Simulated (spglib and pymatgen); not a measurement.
This cell was written in a non-standard basis with a shifted origin.

```yaml
crystal:
  lattice:
    - [-6.43597, -0.65040, -5.61717]
    - [3.33789, 8.15223, -4.76838]
    - [7.37423, 6.24459, -2.63889]
  atoms:
    - { symbol: Cr, position: [0.52343, 0.57221, 0.99146] }
    - { symbol: O, position: [0.76391, 0.59140, 0.11990] }
    - { symbol: O, position: [0.81764, 0.94467, 0.24654] }
    - { symbol: O, position: [0.22922, 0.19975, 0.73638] }
    - { symbol: O, position: [0.93073, 0.81239, 0.89891] }
    - { symbol: O, position: [0.72832, 0.10765, 0.30839] }
    - { symbol: O, position: [0.28295, 0.16521, 0.25083] }
    - { symbol: O, position: [0.11613, 0.88666, 0.52938] }
    - { symbol: O, position: [0.31854, 0.86995, 0.84135] }
    - { symbol: S, position: [0.98542, 0.77689, 0.58210] }
    - { symbol: S, position: [0.06144, 0.36753, 0.40082] }
    - { symbol: Tl, position: [0.02343, 0.07221, 0.99146] }
```

Question: Determine the space group and list the independent atoms.

Answer: Trigonal, point group 32, Pearson symbol hP12; the primitive cell holds 12 atoms. Sites, in one of the equivalent choices of origin:

Space group P321 (No. 150); a = 4.946 Å, b = 4.946 Å, c = 8.710 Å, α = 90.00°, β = 90.00°, γ = 120.00°

| atom | site | symmetry | x | y | z |
|---|---|---|---|---|---|
| Cr | 1a | 32. | 0.0000 | 0.0000 | 0.0000 |
| Tl | 1b | 32. | 0.0000 | 0.0000 | 0.5000 |
| S | 2d | 3.. | 0.3333 | 0.6667 | 0.2047 |
| O | 6g | 1 | 0.0929 | 0.3525 | 0.1476 |
| O | 2d | 3.. | 0.3333 | 0.6667 | 0.3725 |

Coordinates from mp-1208041 of the Materials Project (computed, not measured). Analysis: spglib and pymatgen, 0.01 Å.
